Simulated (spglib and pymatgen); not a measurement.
## ZrS in Fm-3m

```cif
data_S4Zr4
_chemical_formula_sum 'Zr4 S4'
_space_group_name_H-M_alt 'Fm-3m'
_space_group_IT_number 225
_space_group_name_Hall '-F 4 2 3'
_cell_length_a 5.24702
_cell_length_b 5.24702
_cell_length_c 5.24702
_cell_angle_alpha 90.000
_cell_angle_beta 90.000
_cell_angle_gamma 90.000
loop_
_atom_site_label
_atom_site_type_symbol
_atom_site_symmetry_multiplicity
_atom_site_Wyckoff_symbol
_atom_site_fract_x
_atom_site_fract_y
_atom_site_fract_z
_atom_site_occupancy
Zr1 Zr 4 a 0.00000 0.00000 0.00000 1
S1 S 4 b 0.50000 0.50000 0.50000 1
```

### Question
Decompose the zone-centre vibrations into irreducible representations and say which are IR or Raman active.

### Answer
Point group m-3m, 2 atoms in the primitive cell, 6 modes. Γ = 2T1u. Acoustic: T1u. IR active: T1u. Raman active: none. Silent: none. (Labels as in phonopy's character tables, standard setting.)

The structure is the DFT-relaxed one (GGA, GGA+U or r2SCAN) of Materials Project entry mp-1925. Worked out with spglib and pymatgen to 0.01 Å.
